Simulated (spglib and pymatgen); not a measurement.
Space group Cm (No. 8); a = 13.191 Å, b = 5.826 Å, c = 12.054 Å, α = γ = 90.00°, β = 111.92°

```
atom  site  symmetry       x       y       z
----  ----  --------  ------  ------  ------
Rb      2a         m  0.0963  0.5000  0.8892
Rb      2a         m  0.3980  0.0000  0.1056
Rb      2a         m  0.2489  0.0000  0.6651
Rb      2a         m  0.2413  0.5000  0.3314
Rb      2a         m  0.4907  0.0000  0.4944
Bi      2a         m  0.4507  0.5000  0.6748
Bi      2a         m  0.0418  0.0000  0.3206
Bi      2a         m  0.3917  0.5000  0.8907
Bi      2a         m  0.1032  0.0000  0.1060
```

Q: What layers does a cut along (011) meet, and what is the surface unit cell?

A: Surface mesh 13.191 Å × 13.388 Å, angle 109.6°, area 166.33 Å². The stacking repeats (up to a lateral shift) every 2.583 Å. Layers (atoms within 0.1 Å grouped), per mesh:

| layer | height (Å) | atoms | gap to next (Å) |
|---|---|---|---|
| 1 | 0.03 | Bi Rb | 0.33 |
| 2 | 0.36 | Rb Bi | 0.54 |
| 3 | 0.90 | Rb | 0.58 |
| 4 | 1.47 | Rb Bi | 0.33 |
| 5 | 1.80 | Rb Bi | 0.81 |

The structure is the DFT-relaxed one (GGA, GGA+U or r2SCAN) of Materials Project entry mp-1219596. By spglib and pymatgen, symprec 0.01 Å.
